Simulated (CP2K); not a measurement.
# Converging shifted k-point meshes: Na2Te (I4mm, 3 atoms in the cell)

```yaml
crystal:
  lattice:
    - [5.15322, 0.00000, 0.00000]
    - [2.57661, 4.46282, 0.00000]
    - [2.57661, 1.48761, 4.20759]
  atoms:
    - { symbol: Na, position: [0.25000, 0.25000, 0.25000] }
    - { symbol: Na, position: [0.75000, 0.75000, 0.75000] }
    - { symbol: Te, position: [0.00686, 0.00686, 0.99314] }
```

Computed with LDA (Pade form), GPW, DZVP-MOLOPT-SR-GTH basis, GTH-PADE potentials (GTH_POTENTIALS) (CP2K).

Base settings: CUTOFF = 950 Ry; REL_CUTOFF = 60 Ry; SMEAR/METHOD = FERMI_DIRAC; ELECTRONIC_TEMPERATURE = 232.09 K; KPOINTS/SCHEME = MONKHORST-PACK 3 3 3; XC_FUNCTIONAL = PADE; Na/BASIS_SET = DZVP-MOLOPT-SR-GTH-q9; Na/POTENTIAL = GTH-PADE-q9; Te/BASIS_SET = DZVP-MOLOPT-SR-GTH-q6; Te/POTENTIAL = GTH-PADE-q6.

Shifted meshes do not hold Γ, so a gap read on them misses any band edge there.

Only quantities that move along the ladder and can be compared are tabulated.

The starting cell comes from a database of computed structures (which also holds hypothetical and non-ambient phases and stackings), without a prior relaxation at this level. Its lattice was rescaled by up to half a per cent. One atom was moved a little off its site on purpose. Spin-orbit coupling is off. Values carry the incompleteness of an atom-centred basis.

```csv
KPOINTS/SCHEME,free energy less the last step's (meV/atom),largest difference of a force vector from the last step's (eV/Å),gap on the mesh (eV)
MONKHORST-PACK 2 2 2,2.89,0.010,3.081
MACDONALD 3 3 3 0.1666666667 0.1666666667 0.1666666667,0.03,0.001,2.616
MONKHORST-PACK 4 4 4,-0.01,0.001,2.336
MACDONALD 5 5 5 0.1 0.1 0.1,0.00,0.000,2.173
MONKHORST-PACK 6 6 6,0.00,0.000,2.072
MACDONALD 7 7 7 0.07142857143 0.07142857143 0.07142857143,0.00,0.000,2.005
MONKHORST-PACK 8 8 8,0.00,0.000,1.960
MACDONALD 9 9 9 0.05555555556 0.05555555556 0.05555555556,0.00,0.000,1.927
MONKHORST-PACK 10 10 10,0.00,0.000,1.903
MACDONALD 11 11 11 0.04545454545 0.04545454545 0.04545454545,0.00,0.000,1.885
MACDONALD 13 13 13 0.03846153846 0.03846153846 0.03846153846,0.00,0.000,1.860
MONKHORST-PACK 14 14 14,0.00,0.000,1.851
MACDONALD 15 15 15 0.03333333333 0.03333333333 0.03333333333,0.00,0.000,1.844
MACDONALD 17 17 17 0.02941176471 0.02941176471 0.02941176471,0.00,0.000,1.833
```

Coarsest KPOINTS/SCHEME that holds the free energy within 2 meV/atom of the last step, with all finer ones: MACDONALD 3 3 3 0.1666666667 0.1666666667 0.1666666667; the step before is off by 2.9 meV/atom.

Coarsest KPOINTS/SCHEME that holds the forces within 0.005 eV/Å of the last step, with all finer ones: MACDONALD 3 3 3 0.1666666667 0.1666666667 0.1666666667; the step before is off by 0.010 eV/Å.
